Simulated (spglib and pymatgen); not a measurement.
```cif
data_Bi4I4O12Te4
_chemical_formula_sum 'Bi4 Te4 I4 O12'
_space_group_name_H-M_alt 'P21/c'
_space_group_IT_number 14
_space_group_name_Hall '-P 2ybc'
_cell_length_a 9.58858
_cell_length_b 7.17411
_cell_length_c 8.14036
_cell_angle_alpha 90.000
_cell_angle_beta 105.985
_cell_angle_gamma 90.000
loop_
_atom_site_label
_atom_site_type_symbol
_atom_site_symmetry_multiplicity
_atom_site_Wyckoff_symbol
_atom_site_fract_x
_atom_site_fract_y
_atom_site_fract_z
_atom_site_occupancy
Bi1 Bi 4 e 0.59532 0.12505 0.33447 1
Te1 Te 4 e 0.27219 0.32408 0.48591 1
I1 I 4 e 0.13975 0.83831 0.34821 1
O1 O 4 e 0.60564 0.49343 0.37742 1
O2 O 4 e 0.43432 0.34992 0.02639 1
O3 O 4 e 0.29037 0.38301 0.26350 1
```

### Question
Which lines does a powder of this crystal give with Cu Kα1 radiation (λ = 1.54056 Å)?

### Answer
Simulated powder pattern, Cu Kα1, λ = 1.54056 Å (kinematic, ideal powder, no thermal factors, no anomalous dispersion; the 30 strongest lines at most, above 1 %, up to 2θ = 90°):

```
2θ (°)  d (Å)  I/Imax (%)                hkl
------  -----  ----------  -----------------
9.59    9.218          71              (100)
16.75   5.288         5.8              (011)
23.10   3.847         8.0           (-2 1 1)
24.80   3.587         5.8              (020)
25.46   3.495          70           (-2 0 2)
27.92   3.193          38              (211)
27.93   3.191         100           (-1 2 1)
29.85   2.991          61              (112)
31.65   2.824          39              (310)
31.66   2.824         9.8           (-3 0 2)
31.72   2.819          10           (-2 2 1)
33.86   2.645         6.0              (202)
34.10   2.627         6.9           (-3 1 2)
36.63   2.452          18              (013)
39.61   2.273         7.9           (-4 1 1)
41.11   2.194         8.4              (410)
45.64   1.986          24              (231)
46.43   1.954          45  (-3 2 3)+(-1 1 4)
50.14   1.818         5.7           (-5 1 2)
50.87   1.794         6.7              (040)
51.20   1.783         5.9              (402)
51.78   1.764         6.0           (-4 2 3)
51.82   1.763          17              (033)
52.30   1.748         7.0           (-4 0 4)
54.13   1.693         7.8           (-4 3 1)
55.83   1.645         6.8              (204)
57.73   1.596         6.3           (-2 4 2)
58.25   1.582         8.5              (323)
68.65   1.366         7.6              (125)
69.95   1.344         6.7  (-2 3 5)+(-1 0 6)
```

Coordinates from mp-559332 of the Materials Project (computed, not measured). Worked out with spglib and pymatgen to 0.01 Å.
